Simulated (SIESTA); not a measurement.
Checking a run of SIESTA on NaGa3 (P1, 4 atoms in the cell). The aim is a self-consistent single point with DFT, LDA PW92, numerical atomic orbitals DZP, PseudoDojo LDA standard norm-conserving potentials (rewritten from UPF to PSML).

Cell that was meant: a = 4.2753 Å, b = 4.2753 Å, c = 4.2753 Å, α = 90.00°, β = 90.00°, γ = 90.00°.

Part of the input:

```

XC.functional                LDA
XC.authors                   PW92
PAO.BasisSize                SZ
PAO.EnergyShift              0.005 Ry
MeshCutoff                   300 Ry
%block kgrid.MonkhorstPack
```

Output, abridged:

```
reinit: Reading from file input.fdf

reinit: System Name: NaGa3
reinit: System Label: siesta

   [... lines left out ...]
        0.000000    4.275340    0.000000
        0.000000    0.000000    4.275340

outcell: Cell vector modules (Ang)   :    4.275340    4.275340    4.275340
outcell: Cell angles (23,13,12) (deg):     90.0000     90.0000     90.0000
outcell: Cell volume (Ang**3)        :     78.1469
new_DM -- step:     1
Initializing Density Matrix...

Attempting to read DM from file... Failed...
DM filled with atomic data:

InitMesh: MESH = 48 x 48 x 48 = 110592
InitMesh: Mesh cutoff (required, used) =   300.000   348.372 Ry

stepf: Fermi-Dirac step function
        iscf     Eharris(eV)        E_KS(eV)     FreeEng(eV)     dDmax    Ef(eV) dHmax(eV)
   scf:    1    -7462.418588    -7471.267315    -7471.380222  0.947289 -4.598117  1.460899
   scf:    2    -7471.274563    -7471.270988    -7471.383939  0.007378 -4.610725  1.054699
   scf:    3    -7471.278044    -7471.274810    -7471.387616  0.019307 -4.646112  0.030353
   scf:    4    -7471.275460    -7471.275149    -7471.387698  0.001695 -4.649313  0.003886
   scf:    5    -7471.275151    -7471.275150    -7471.387700  0.000243 -4.649044  0.002189
   scf:    6    -7471.275161    -7471.275155    -7471.387700  0.000043 -4.649173  0.000553
SCF Convergence by DM+H criterion
max |DM_out - DM_in|         :     0.0000431335
max |H_out - H_in|      (eV) :     0.0005528470
SCF cycle converged after 6 iterations

Using DM_out to compute the final energy and forces

siesta: E_KS(eV) =            -7471.2752

siesta: E_KS - E_eggbox =     -7471.2752

siesta: Atomic forces (eV/Ang):
     1    0.038846   -0.119308    0.056553
     2   -0.036667    0.089628   -0.028918
     3   -0.010759   -0.032606   -0.060918
     4    0.008955    0.061189    0.033906
   Tot    0.000375   -0.001097    0.000622
   Max    0.119308
   Res    0.057023    sqrt( Sum f_i^2 / 3N )
   Max    0.119308    constrained

Stress tensor Voigt[x,y,z,yz,xz,xy] (kbar):        3.24        3.39        3.18       -0.01       -0.15        0.03
   [... lines left out ...]
siesta: FreeEng =     -7471.387700
   [... lines left out ...]
siesta:     0.000021    0.002118   -0.000005
siesta:    -0.000091   -0.000005    0.001984

siesta: Cell volume =         78.146939 Ang**3

siesta: Pressure (static):
siesta:                Solid            Molecule  Units
siesta:          -0.00002225         -0.00002774  Ry/Bohr**3
siesta:          -0.00204249         -0.00254672  eV/Ang**3
siesta:          -3.27243222         -4.08029990  kBar
```

Task: Is this run sound? If not, what is wrong?

Result: The run is not sound. The fault is a minimal basis. One orbital a valence shell has little freedom to describe bonding. To fix it, use a double-zeta basis with polarisation or better. The run converged in 6 iterations without an error; against the sound input the pressure goes from -3.27 to -0.33 GPa and the largest force goes from 0.123 to 0.138 eV/Å.

An input that runs soundly differs in these lines (not the only fix; some lines may just follow from the change or write a value another way):
```diff
-PAO.BasisSize                SZ
+PAO.BasisSize                DZP
```

With that input, the run converged in 8 iterations: free energy E − TS -7473.4405 eV; Fermi level (on the code's own zero) -4.95 eV; pressure -3.27 GPa; largest force (vector length) 0.123 eV/Å (DFT, LDA PW92, numerical atomic orbitals DZP, PseudoDojo LDA standard norm-conserving potentials (rewritten from UPF to PSML)).

On the sound input: the starting cell comes from a database of computed structures (which also holds hypothetical and non-ambient phases and stackings), without a prior relaxation at this level. Its atoms were displaced at random from the sites of space group no. 221. Values carry the incompleteness of an atom-centred basis. With a pressure of about -3 GPa the cell is away from its equilibrium volume at this level.
